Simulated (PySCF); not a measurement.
Gas-phase reaction: 2 HSiNH2 + H2 + 2 Cl = 2 SiH2ClNH2

Method: PySCF energies plus ideal-gas RRHO corrections (1 bar). † marks an energy on the PBE0/def2-TZVP geometry and frequencies; other levels use their own. CCSD(T) freezes the core. 6-31G* has spherical d functions here. Open shells (unrestricted): Cl (multiplicity 2); the rest are closed-shell singlets. Spin-orbit splitting is ignored; it lowers the true energy and changes the entropy of Cl. HSiNH2, SiH2ClNH2: computed as isolated molecules; such fragments, hydroxides, amides, oligomers or adducts are transient or little studied in the gas. CCSD(T) isn't extrapolated to the basis-set limit.

HF/6-31G* gives ΔH°(298 K) = -774 kJ.

**Question.** What do HF/def2-TZVP†, CCSD(T)/def2-SVP†, PBE0/def2-TZVP give?

**Answer.** HF/def2-TZVP†: -812 kJ; CCSD(T)/def2-SVP†: -848 kJ; PBE0/def2-TZVP: -956 kJ. For scale, ΔH°(298 K) is -774 kJ at this level, -946 kJ at ωB97M-V/def2-TZVP†, and runs from -1067 to -774 kJ over the 20 levels computed († marks an energy on the PBE0/def2-TZVP geometry).
